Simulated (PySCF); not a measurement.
Gas-phase reaction: 2 N2 + 5 SiH4 → 4 H3SiNH2 + Si

Computed with PySCF (xtb for GFN2) and rigid-rotor harmonic-oscillator thermochemistry at 1 bar. † marks an energy on the PBE0/def2-TZVP geometry and frequencies; other levels use their own. MP2 freezes the core. 6-31G* has spherical d functions here. Open shells (unrestricted): Si (multiplicity 3); the rest are closed-shell singlets. GFN2 has no spin-polarisation term. Spin-orbit splitting is ignored; it lowers the true energy and changes the entropy of Si. B3LYP is the form with VWN-RPA correlation. H3SiNH2: computed as isolated molecules; such fragments, hydroxides, amides, oligomers or adducts are transient or little studied in the gas. MP2 isn't extrapolated to the basis-set limit.

```csv
level,"ΔH°(298 K), kJ"
B3LYP/6-31G*,201
GFN2-xTB,(withheld)
HF/6-31G*,204
M06-2X/def2-TZVP†,88
MP2/def2-SVP†,223
MP2/def2-TZVPP†,(withheld)
PBE/def2-SVP,151
PBE/def2-TZVP†,108
PBE0/def2-TZVP,72
LDA/def2-TZVP†,(withheld)
ωB97X-V/def2-TZVP†,(withheld)
```

Problem. What belongs in the gaps?

Solution. 
- GFN2-xTB, ΔH°(298 K), kJ: -108
- MP2/def2-TZVPP†, ΔH°(298 K), kJ: 113
- LDA/def2-TZVP†, ΔH°(298 K), kJ: -23
- ωB97X-V/def2-TZVP†, ΔH°(298 K), kJ: 137
